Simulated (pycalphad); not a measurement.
## Phase fractions of Al-0.64Zn-4.56Sn (at.%)

Source of the numbers: pycalphad with the COST 507 light-alloy database (1999); pressure 1 atm. The database dates from 1999; later assessments differ in places, in temperatures and in the compounds included. Phase fractions are per mole of atoms.

```csv
T (°C),liquid,fcc,bct (Sn)
652,1.000,-,-
602,0.315,0.685,-
552,0.080,0.920,-
502,0.063,0.937,-
452,0.056,0.944,-
402,0.052,0.948,-
352,0.050,0.950,-
302,0.048,0.952,-
252,0.048,0.952,-
202,-,0.954,0.046
152,-,0.954,0.046
102,-,0.954,0.046
```
